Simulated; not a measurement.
**Quick settings and what they miss: a (001) slab of TeSe (cut from a parent of space group no. 1; 6 atoms in the cell)**

Self-consistent single point.

```
SeTe
1.0
    4.38760     0.00000     0.00000
    2.12418     3.96135     0.00000
    0.00000     0.00000    25.07940
Te Se
3 3
Direct
  0.98915   0.80905   0.39214
  0.25148   0.07645   0.46972
  0.24553   0.11016   0.68101
  0.76893   0.31194   0.54215
  0.76651   0.27997   0.31899
  0.98824   0.88419   0.60928
```

Level of theory: PBE, PAW files (plane waves).

Base settings: basis.ecutwfc = 420 eV; kpoints.mp_grid.grid = 5 4 1; hamiltonian.xc = pbe; hamiltonian.pseudopotentials = {kind: paw} (the program's default PAW files); scf.occupations.method = gaussian; scf.occupations.width = 0.136 eV.

Tight run (finer mesh or higher cutoff; not a proven limit): basis.ecutwfc: 420 eV → 590 eV; kpoints.mp_grid.grid: 5 4 1 → 7 6 1; scf.convergence.dr2_threshold: default (1e-07 eV) → 1e-09 eV. It gave Fermi level (on the code's own zero) -0.03 eV; pressure averaged over the cell with its vacuum -0.49 GPa; largest force (vector length) 1.492 eV/Å.

Quick runs, as changes from the base:
- A: the base itself
- B: kpoints.mp_grid.grid: 5 4 1 → 4 4 1; scf.occupations.method: gaussian → methfessel_paxton; scf.occupations.width: 0.136 eV → 0.272 eV
- C: basis.ecutwfc: 420 eV → 335 eV; kpoints.mp_grid.grid: 5 4 1 → 2 2 1; scf.occupations.method: gaussian → cold; scf.occupations.width: 0.136 eV → 0.5 eV
- D: basis.ecutwfc: 420 eV → 250 eV; kpoints.mp_grid.grid: 5 4 1 → 3 3 1; hamiltonian.xc: pbe → lda; scf.occupations.method: gaussian → methfessel_paxton; scf.occupations.width: 0.136 eV → 0.272 eV; scf.convergence.dr2_threshold: default (1e-07 eV) → 0.001 eV [LDA (PW92)]
- E: basis.ecutwfc: 420 eV → 250 eV; kpoints.mp_grid.grid: 5 4 1 → 6 6 1; scf.occupations.method: gaussian → methfessel_paxton; scf.occupations.width: 0.136 eV → 0.5 eV
- F: basis.ecutwfc: 420 eV → 295 eV; kpoints.mp_grid.grid: 5 4 1 → 4 4 1

Energies are extrapolated to zero smearing width, which holds to low order in the width alone.

Dashes: energy of D, another energy zero.

† marks runs with another functional, U, potentials or spin treatment: their distance from the tight run is not a convergence error alone.

The count of work is k-points × plane waves × bands × iterations; it is no time. 

The starting cell comes from a database of computed structures (which also holds hypothetical and non-ambient phases and stackings), without a prior relaxation at this level. The slab is cut from that crystal, and its faces are unrelaxed. Its lattice was rescaled in the plane by a random factor within 2.5 % of one. Spin polarisation is off, though cut faces can carry moments; the slab shows no gap. The two faces of this cut differ, and no dipole correction was used. In the base run, forces exceed 1 eV/Å. Without a gap this mesh is coarse (it stands for a supercell whose shortest in-plane vector is 18 Å).

| run | energy less tight (meV/atom) | largest miss in a force vector (eV/Å) | count of work / tight |
|---|---|---|---|
| A | -1.1 | 0.044 | 0.28 |
| B | -0.7 | 0.046 | 0.23 |
| C | 16.8 | 0.569 | 0.068 |
| D† | – | 0.513 | 0.031 |
| E | 587.4 | 0.170 | 0.20 |
| F | 55.5 | 0.049 | 0.13 |

Among the runs at the tight run's level, the energy misses run from 0.7 to 587.4 meV/atom.

Keys are those of the program.
